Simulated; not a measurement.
A user runs the unnamed code on PtSb₂ (Pa-3, 12 atoms in the cell) and asks whether the run is sound. The aim is a self-consistent single point with DFT, PBE, plane waves, PAW files.

The input file:

Input for a build of the unnamed code from before 0.2:
```yaml
# PtSb2
crystal:
  lattice:
    - [6.324724, 0.000000, 0.000000]
    - [0.000000, 6.324724, 0.000000]
    - [0.000000, 0.000000, 6.324724]
  atoms:
    - { symbol: Sb, position: [0.625000, 0.875000, 0.125000] }
    - { symbol: Sb, position: [0.125000, 0.625000, 0.875000] }
    - { symbol: Sb, position: [0.625000, 0.625000, 0.625000] }
    - { symbol: Sb, position: [0.375000, 0.375000, 0.375000] }
    - { symbol: Sb, position: [0.875000, 0.125000, 0.625000] }
    - { symbol: Sb, position: [0.875000, 0.375000, 0.125000] }
    - { symbol: Sb, position: [0.125000, 0.875000, 0.375000] }
    - { symbol: Sb, position: [0.375000, 0.125000, 0.875000] }
    - { symbol: Pt, position: [0.000000, 0.500000, 0.500000] }
    - { symbol: Pt, position: [0.500000, 0.000000, 0.500000] }
    - { symbol: Pt, position: [0.000000, 0.000000, 0.000000] }
    - { symbol: Pt, position: [0.500000, 0.500000, 0.000000] }
basis:
  ecutwfc: 30.9 Ry
kpoints:
  mp_grid: { grid: [3, 3, 3] }
hamiltonian:
  xc: pbe
  pseudopotentials: { paw: { folder: ./paw }, kind: paw }
scf:
  occupations: { method: fermi_dirac, width: 0.147 Ry }
output:
  forces: true
  eigenvalues: true
  stress: true
```

Log, with long lists cut:

```
WARN dft: RAYON_NUM_THREADS=1 ignored (pool sized by the plan → 1); use --threads N
scf.n_bands auto-derived: 246 (N_el = 192.0; filled up to band 96; 116 by the electrons, moments and atoms)
Pseudopotentials: kind: paw
Pseudopotential: Sb, paw, valence charge 15
Pseudopotential: Pt, paw, valence charge 18
Crystal: 12 atoms, lattice volume = 253.002 Å³
Basis set: ecut = 420.4159175005146 eV, 4945 PW (Γ), exchange–correlation on 90×90×90 points (8 copies of the dense FFT grid, shifted against one another)
Bands: 246, of which v1, the nominal top of the filled ones, is band 96 counted from 1 (95 counted from 0)
Symmetry: 24 space group operations
Space group: Pa-3 (ITA 205), of the structure as read, at distance tolerance 6.3e-5 Å
k-points: 4 of 27
Initial density: superposition of atomic densities (chi_scale 0.1, normalization cell, long waves kept (reshape's long-wave potential 0.00 eV rms))
Initial wavefunctions: pseudopotential atomic-orbital guess
Eigensolver: davidson
Functional: x = pbe(κ = 0.804, μ = 0.2195149727645171), c = pbe(β = 0.06672455060314922)
SCF iter   1: F=—  HF=-102024.314164 eV  |F-HF|=—  |Δ(HF+E_count)|=         —  Δρ=9.75e-2  dr2=4.10e1  ethr=3.10e-3  ⟨swp⟩=7.0  Hψ=4897  notcnv=0
all-band conjugate gradients solve this SCF's bands
preconditioner: auto → Kerker (q_TF=auto, 2.606 Å⁻¹)
SCF iter   2: F=—  HF=-102019.099391 eV  |F-HF|=—  |Δ(HF+E_count)|=    5.21e0  Δρ=5.40e-2  dr2=1.33e1  ethr=3.10e-3  ⟨swp⟩=1.0  Hψ=1132  notcnv=0
   [... lines left out ...]
SCF iter   6: F=—  HF=-102016.643043 eV  |F-HF|=—  |Δ(HF+E_count)|=   1.83e-4  Δρ=9.60e-5  dr2=3.71e-5  ethr=3.77e-7  ⟨swp⟩=2.2  Hψ=1328  notcnv=0
SCF iter   7: F=—  HF=-102016.642929 eV  |F-HF|=—  |Δ(HF+E_count)|=   1.14e-4  Δρ=2.59e-5  dr2=1.08e-6  ethr=1.93e-8  ⟨swp⟩=1.5  Hψ=987  notcnv=0
SCF iter   8: F=-102016.642930 eV  HF=-102016.642930 eV  |F-HF|=9.74e-9  |Δ(HF+E_count)|=   7.73e-7  Δρ=4.07e-6  dr2=3.54e-8  ethr=5.21e-11  ⟨swp⟩=11.8  Hψ=5126  notcnv=0
SCF 1 converged in 8 iterations: F = -102016.642930 eV  dr2 = 3.54e-8
Free energy (F): -102016.642930 eV
Internal energy: -101934.806912 eV  (E = F + TS)
E sigma→0 (E₀):  -101975.724921 eV
Entropy (-TS):   -81.836018 eV (-6819.668 meV/atom)
Fermi energy:    16.348597 eV
--- Forces (eV/Å), atoms counted from 1 ---
  atom   1  Sb     0.51210839    -0.51210839     0.51210839
  atom   2  Sb     0.51210839     0.51210839    -0.51210839
  atom   3  Sb     0.51210839     0.51210839     0.51210839
  atom   4  Sb    -0.51210839    -0.51210839    -0.51210839
  atom   5  Sb    -0.51210839     0.51210839     0.51210839
  atom   6  Sb    -0.51210839    -0.51210839     0.51210839
  atom   7  Sb     0.51210839    -0.51210839    -0.51210839
   [... lines left out ...]
  atom  12  Pt     0.00000000     0.00000000    -0.00000000
--- Stress (GPa, compression-positive) ---
       42.584301      -0.000000       0.000000
       -0.000000      42.584301       0.000000
        0.000000       0.000000      42.584301
  P = ⅓ Tr σ = 42.5843 GPa (425.843 kbar)
  The stress holds the Pulay correction. Without it, at fixed plane waves, as pw.x and ABINIT print it: P = 42.5353 GPa
```

### Question
Is anything amiss in this input, and did it matter?

### Answer
The run is not sound. The fault is a smearing width that is far too large. A width of many tenths of an electronvolt moves electrons far across the Fermi level or the gap, and the free energy and its derivatives carry a large smearing term. To fix it, use a width small against the gap or band features. The run converged in 8 iterations without an error; against the sound input the free energy falls by 3.08 eV/atom, the pressure goes from 14.72 to 42.58 GPa and the largest force goes from 0.097 to 0.887 eV/Å.

An input that runs soundly differs in these lines (not the only fix; some lines may just follow from the change or write a value another way):
```diff
-  occupations: { method: fermi_dirac, width: 0.147 Ry }
+  occupations: { method: fermi_dirac, width: 0.0015 Ry }
```

With that input, the run converged in 8 iterations: free energy E − TS (on the zero of these files) -101979.6549 eV; pressure 14.72 GPa; largest force (vector length) 0.097 eV/Å (DFT, PBE, plane waves, PAW files).

On the sound input: the starting cell has typed, rounded lattice constants, without a prior relaxation at this level. Its lattice was rescaled by a random factor within 2.5 % of one. Spin-orbit coupling is off. Spin polarisation is off. With a pressure of about 15 GPa the cell is away from its equilibrium volume at this level. The unnamed code's pressure includes its estimate of the finite-basis (Pulay) stress.
